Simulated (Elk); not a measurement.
Parameter sweep on ZnSe (F-43m, 2 atoms in the cell)

```yaml
crystal:
  lattice:
    - [0.00000, 2.83244, 2.83244]
    - [2.83244, 0.00000, 2.83244]
    - [2.83244, 2.83244, 0.00000]
  atoms:
    - { symbol: Zn, position: [0.00000, 0.00000, 0.00000] }
    - { symbol: Se, position: [0.75000, 0.75000, 0.75000] }
```

Base run A: PBE, all-electron FP-LAPW, Elk's shipped species files, default APW+lo basis in Elk, self-consistent single point.

Its settings: xctype = 20; rgkmax = 7; stype = 0; swidth = 0.0001 Ha; ngridk = 8 8 8.

The starting cell comes from a database of computed structures (which also holds hypothetical and non-ambient phases and stackings), without a prior relaxation at this level. Values depend on the basis (sphere radii, cutoffs, local orbitals), which need not be converged.

ΔE is the total energy (no entropy term) per atom less that of run A. 

```
run  ngridk  ΔE (meV/atom)  gap on the mesh (eV)  k-points
---  ------  -------------  --------------------  --------
A     8 8 8           0.00                 1.246        43
B     5 5 5            6.5                 1.242        14
C     6 6 6           1.07                 1.245        22
D     7 7 7          -0.99                 1.246        30
```

Run D against A: The total energy hardly moves (within 1 meV/atom) and the gap on the mesh stays at 1.246 eV.

Run B against A: The total energy goes up by 6.5 meV/atom and the gap on the mesh moves little (1.246 to 1.242 eV).

Run C against A: The total energy goes up by 1.1 meV/atom and the gap on the mesh moves little (1.246 to 1.245 eV).
